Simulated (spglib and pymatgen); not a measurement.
# Sc(VGa$_{2}$)$_{2}$ in I4/mmm

Space group I4/mmm (No. 139); a = b = 6.454 Å, c = 5.149 Å, α = β = γ = 90.00°

```csv
atom,site,symmetry,x,y,z
Sc,2a,4/mmm,0.0000,0.0000,0.0000
V,4d,-4m2,0.0000,0.5000,0.2500
Ga,8h,m.2m,0.3009,0.3009,0.0000
```

Question: How many optical modes are there at Γ, of which symmetry, and which show in IR and Raman spectra?

Answer: Point group 4/mmm, 7 atoms in the primitive cell, 21 modes. Γ = A1g + A2g + 2B1g + B2g + 2Eg + 3A2u + B1u + 4Eu. Acoustic: A2u + Eu. IR active: 2A2u + 3Eu. Raman active: A1g + 2B1g + B2g + 2Eg. Silent: A2g + B1u. (Labels as in phonopy's character tables, standard setting.)

Structure: Materials Project mp-1025365, relaxed with DFT. Analysis: spglib and pymatgen, 0.01 Å.
